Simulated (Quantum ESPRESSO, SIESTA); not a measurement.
A SIESTA input for a self-consistent single point of MgGa₂ (P6_3/mmc, 6 atoms in the cell) (DFT, GGA PBEsol, numerical atomic orbitals TZP, PseudoDojo PBEsol standard norm-conserving potentials (rewritten from UPF to PSML)):

```
# files in the folder: Mg.psml Ga.psml (PseudoDojo PBEsol standard)
SystemName  MgGa2
SystemLabel mgga2

NumberOfAtoms                6
NumberOfSpecies              2
%block ChemicalSpeciesLabel
  1 12 Mg
  2 31 Ga
%endblock ChemicalSpeciesLabel
LatticeConstant              1.0 Ang
%block LatticeVectors
     4.352351000    0.000000000    0.000000000
    -2.176176000    3.769246000    0.000000000
     0.000000000    0.000000000    7.011349000
%endblock LatticeVectors
AtomicCoordinatesFormat      ScaledCartesian
%block AtomicCoordinatesAndAtomicSpecies
     0.000000000    0.000000000    5.258511750  1
     0.000000000    0.000000000    1.752837250  1
     2.176177510    1.256414077    3.863393526  2
    -0.000002510    2.512831923    3.147955474  2
    -0.000002510    2.512831923    0.357719026  2
     2.176177510    1.256414077    6.653629974  2
%endblock AtomicCoordinatesAndAtomicSpecies

XC.functional                GGA
XC.authors                   PBEsol
PAO.BasisSize                TZP
PAO.EnergyShift              0.005 Ry
MeshCutoff                   300 Ry
%block kgrid.MonkhorstPack
    7   0   0  0.0
    0   7   0  0.0
    0   0   4  0.0
%endblock kgrid.MonkhorstPack
OccupationFunction           FD
ElectronicTemperature        1160.45 K

MaxSCFIterations             150
SCF.Mixer.Method             Pulay
SCF.Mixer.Weight             0.1
SCF.Mixer.History            8
SCF.DM.Tolerance             1.0E-04
Diag.ParallelOverK           true
WriteForces                  true
Charge.Mulliken              end
```

**Question.** Give the Quantum ESPRESSO input for the same structure, mesh, smearing and functional.

**Answer.** This is the input that was run; spellings and numerical settings could be chosen otherwise.

```fortran
&control
   calculation = 'scf',
   prefix = 'MgGa2',
   outdir = './work',
   pseudo_dir = './',
   tprnfor = .true.,
   tstress = .true.,
/
&system
   ibrav = 0,
   nat = 6,
   ntyp = 2,
   ecutwfc = 50,
   ecutrho = 250,
   occupations = 'smearing',
   smearing = 'fd',
   degauss = 0.0073499,
/
&electrons
   conv_thr = 1.0d-10,
   mixing_beta = 0.4,
/
ATOMIC_SPECIES
Mg    24.3050  mg_pbesol_v1.4.uspp.F.UPF
Ga    69.7230  ga_pbesol_v1.4.uspp.F.UPF
CELL_PARAMETERS angstrom
   4.3523506927     0.0000000000     0.0000000000
  -2.1761753464     3.7692462661     0.0000000000
   0.0000000000     0.0000000000     7.0113490000
ATOMIC_POSITIONS bohr
Mg    0.0000000000    0.0000000000    9.9371470306
Mg    0.0000000000    0.0000000000    3.3123823435
Ga    4.1123754038    2.3742810464    7.3007556757
Ga    0.0000000000    4.7485620928    5.9487736984
Ga    0.0000000000    4.7485620928    0.6759909887
Ga    4.1123754038    2.3742810464   12.5735383855
K_POINTS automatic
7 7 4  0 0 0
```

Basis settings and potentials, where a program has them, do not carry over. This input uses DFT, PBEsol, plane waves, GBRV 1.5 ultrasoft (PBESOL) pseudopotentials.

The starting cell comes from a database of computed structures (which also holds hypothetical and non-ambient phases and stackings), without a prior relaxation at this level. Its lattice was rescaled by a random factor within 2.5 % of one.
